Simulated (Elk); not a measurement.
Input and output of a self-consistent single point for CdTe (R3m, 2 atoms in the cell) (Elk).

Level of theory: PBE, all-electron FP-LAPW, Elk's shipped species files, APW+lo basis with extra local orbitals (Elk).

```yaml
crystal:
  lattice:
    - [0.00000, 3.24972, 3.24972]
    - [3.24972, 0.00000, 3.24972]
    - [3.24972, 3.24972, 0.00000]
  atoms:
    - { symbol: Cd, position: [0.00444, 0.00444, 0.00444] }
    - { symbol: Te, position: [0.25000, 0.25000, 0.25000] }
```

Reference input (self-consistent single point, DFT, PBE, all-electron FP-LAPW, Elk's shipped species files, APW+lo basis with extra local orbitals): xctype = 20; rgkmax = 7.5; stype = 3; swidth = 0.00183747 Ha; ngridk = 3 3 3; gmaxvr = 16 1/bohr; nxlo = 2; lorbcnd = true; rmtscf = 0.94; lmaxi = 2. This run's input differs from it in these lines:

```diff
@@ -19,3 +19,3 @@
 rmtscf
-  0.94
+  0.9
```

Output (repeated stretches shortened):

```
│ Self-consistent loop started │
│ Loop number : 1 │
 total energy                :     -12398.2994872
│ Loop number : 2 │
 total energy                :     -12398.3208133
RMS change in Kohn-Sham potential (target) :   0.1213386893     (  0.1000000000E-05)
Absolute change in total energy (target)   :   0.2132610532E-01 (  0.1000000000E-03)
│ Loop number : 3 │
 total energy                :     -12398.2011046
RMS change in Kohn-Sham potential (target) :   0.1178094435     (  0.1000000000E-05)
Absolute change in total energy (target)   :   0.1143770973     (  0.1000000000E-03)
│ Loop number : 4 │
   [... lines left out ...]
Absolute change in total energy (target)   :   0.5087466961E-03 (  0.1000000000E-03)
│ Loop number : 14 │
 total energy                :     -12393.1256267
RMS change in Kohn-Sham potential (target) :   0.1380872111E-06 (  0.1000000000E-05)
Absolute change in total energy (target)   :   0.1423670037E-03 (  0.1000000000E-03)
│ Loop number : 15 │
 total energy                :     -12393.1256295
RMS change in Kohn-Sham potential (target) :   0.6224988595E-07 (  0.1000000000E-05)
Absolute change in total energy (target)   :   0.3285714047E-04 (  0.1000000000E-03)
Convergence targets achieved

│ Loop number : 16 │

Energies :
 Fermi                       :     0.145265069229
 total energy                :     -12393.1256293

Density of states at Fermi energy :   0.1940109504
 (states/Hartree/unit cell)

Estimated indirect band gap :   0.2361134814E-01
 from k-point      1 to k-point      1
Estimated direct band gap   :   0.2361134814E-01
 at k-point      1

Charges :
 core                        :    66.00000000
 valence                     :    34.00000000
 interstitial                :    4.732276114
 muffin-tins (core leakage)
  species :    1 (Cd)
   atom    1                 :    46.06335948     (  0.9838077758E-03)
  species :    2 (Te)
   atom    1                 :    49.20436440     (  0.1719016363E-02)
 total in muffin-tins        :    95.26772389
 total calculated charge     :    99.99799721
 total charge                :    100.0000000
 error                       :   0.2002790566E-02

│ Self-consistent loop stopped │
```

The run converged in 16 iterations. The count includes the last loop, which Elk runs after its targets are met. Against the reference run the free energy rises by 59.9 meV/atom and the gap on the mesh moves little (0.645 to 0.642 eV).

The starting cell has typed, rounded lattice constants, without a prior relaxation at this level. Its lattice was rescaled by up to half a per cent. One atom was moved a little off its site on purpose. Spin-orbit coupling is off. Values depend on the basis (sphere radii, cutoffs, local orbitals), which need not be converged.
